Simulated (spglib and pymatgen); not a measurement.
Simulated powder pattern, Cu Kα, λ = 1.54184 Å (kinematic, ideal powder, no thermal factors, no anomalous dispersion; the 14 strongest lines at most, above 1 %, up to 2θ = 90°):

```csv
2θ (°),I/Imax (%)
15.20,18
19.66,25
21.99,31
25.25,33
25.26,15
25.39,32
27.88,32
27.89,50
30.05,100
31.86,20
31.90,23
35.52,15
41.57,17
49.49,18
```

Q: Which structure gives this pattern?
A. Ba2TeP2O9, P-1 (No. 2), a = 7.0644 Å, b = 7.5154 Å, c = 9.0396 Å, α = 76.84°, β = 80.02°, γ = 75.48°
B. BaTeW2O9, P2₁ (No. 4), a = 5.6109 Å, b = 7.6067 Å, c = 9.0680 Å, α = γ = 90.00°, β = 90.02°
C. Ba6Bi2(TeO6)3, Immm (No. 71), a = 6.0688 Å, b = 8.6336 Å, c = 18.2523 Å, α = β = γ = 90.00°
D. Ba2NiWO6, Fm-3m (No. 225), a = b = c = 8.2067 Å, α = β = γ = 90.00°

A: B, BaTeW2O9, P2₁ (No. 4), a = 5.6109 Å, b = 7.6067 Å, c = 9.0680 Å, α = γ = 90.00°, β = 90.02°

Other candidates: Ba2NiWO6, DFT-relaxed, Materials Project mp-504723; Ba2TeP2O9, DFT-relaxed, Materials Project mp-560742; Ba6Bi2(TeO6)3, DFT-relaxed, Materials Project mp-1228122.

Structure: Materials Project mp-18311, relaxed with DFT. Analysis: spglib and pymatgen, 0.01 Å.
